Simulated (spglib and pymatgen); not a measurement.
Space group P4/mbm (No. 127); a = 7.610 Å, b = 7.610 Å, c = 5.506 Å, α = 90.00°, β = 90.00°, γ = 90.00°

| atom | site | symmetry | x | y | z |
|---|---|---|---|---|---|
| K | 4h | m.2m | 0.1924 | 0.3076 | 0.5000 |
| K | 2a | 4/m.. | 0.0000 | 0.0000 | 0.0000 |
| Si | 2d | m.mm | 0.0000 | 0.5000 | 0.0000 |
| F | 8k | ..m | 0.3896 | 0.1104 | 0.2200 |
| F | 2b | 4/m.. | 0.5000 | 0.5000 | 0.5000 |
| F | 4g | m.2m | 0.1573 | 0.3427 | 0.0000 |

List the strongest reflections for Mo Kα radiation (λ = 0.71073 Å).

Simulated powder pattern, Mo Kα, λ = 0.71073 Å (kinematic, ideal powder, no thermal factors, no anomalous dispersion; the 30 strongest lines at most, above 1 %, up to 2θ = 45°):

```json
[
 {"2θ (°)": "7.57", "d (Å)": "5.381", "I/Imax (%)": "27", "hkl": "(110)"},
 {"2θ (°)": "11.99", "d (Å)": "3.403", "I/Imax (%)": "11", "hkl": "(210)"},
 {"2θ (°)": "13.04", "d (Å)": "3.130", "I/Imax (%)": "89", "hkl": "(201)"},
 {"2θ (°)": "14.10", "d (Å)": "2.895", "I/Imax (%)": "13", "hkl": "(211)"},
 {"2θ (°)": "14.83", "d (Å)": "2.753", "I/Imax (%)": "31", "hkl": "(002)"},
 {"2θ (°)": "15.18", "d (Å)": "2.690", "I/Imax (%)": "64", "hkl": "(220)"},
 {"2θ (°)": "16.67", "d (Å)": "2.451", "I/Imax (%)": "13", "hkl": "(112)"},
 {"2θ (°)": "16.98", "d (Å)": "2.406", "I/Imax (%)": "53", "hkl": "(310)"},
 {"2θ (°)": "19.11", "d (Å)": "2.140", "I/Imax (%)": "100", "hkl": "(212)"},
 {"2θ (°)": "19.39", "d (Å)": "2.111", "I/Imax (%)": "22", "hkl": "(320)"},
 {"2θ (°)": "21.29", "d (Å)": "1.924", "I/Imax (%)": "43", "hkl": "(222)"},
 {"2θ (°)": "22.20", "d (Å)": "1.846", "I/Imax (%)": "26", "hkl": "(410)"},
 {"2θ (°)": "22.62", "d (Å)": "1.812", "I/Imax (%)": "8.9", "hkl": "(312)"},
 {"2θ (°)": "22.85", "d (Å)": "1.794", "I/Imax (%)": "7.0", "hkl": "(330)"},
 {"2θ (°)": "23.43", "d (Å)": "1.750", "I/Imax (%)": "7.9", "hkl": "(411)"},
 {"2θ (°)": "24.11", "d (Å)": "1.702", "I/Imax (%)": "9.4", "hkl": "(420)"},
 {"2θ (°)": "24.83", "d (Å)": "1.653", "I/Imax (%)": "11", "hkl": "(203)"},
 {"2θ (°)": "25.25", "d (Å)": "1.626", "I/Imax (%)": "12", "hkl": "(421)"},
 {"2θ (°)": "26.25", "d (Å)": "1.565", "I/Imax (%)": "21", "hkl": "(402)"},
 {"2θ (°)": "26.81", "d (Å)": "1.533", "I/Imax (%)": "14", "hkl": "(412)"},
 {"2θ (°)": "28.42", "d (Å)": "1.447", "I/Imax (%)": "18", "hkl": "(422)"},
 {"2θ (°)": "29.92", "d (Å)": "1.377", "I/Imax (%)": "12", "hkl": "(004)"},
 {"2θ (°)": "30.63", "d (Å)": "1.345", "I/Imax (%)": "9.3", "hkl": "(440)"},
 {"2θ (°)": "32.50", "d (Å)": "1.270", "I/Imax (%)": "6.3", "hkl": "(531)"},
 {"2θ (°)": "33.09", "d (Å)": "1.248", "I/Imax (%)": "6.2", "hkl": "(423)"},
 {"2θ (°)": "33.71", "d (Å)": "1.225", "I/Imax (%)": "9.5", "hkl": "(224)"},
 {"2θ (°)": "34.60", "d (Å)": "1.195", "I/Imax (%)": "6.3", "hkl": "(314)"},
 {"2θ (°)": "35.08", "d (Å)": "1.179", "I/Imax (%)": "14", "hkl": "(532)"},
 {"2θ (°)": "35.94", "d (Å)": "1.152", "I/Imax (%)": "15", "hkl": "(602)"},
 {"2θ (°)": "37.57", "d (Å)": "1.103", "I/Imax (%)": "7.1", "hkl": "(414)"}
]
```

Coordinates from mp-13859 of the Materials Project (computed, not measured). Worked out with spglib and pymatgen to 0.01 Å.
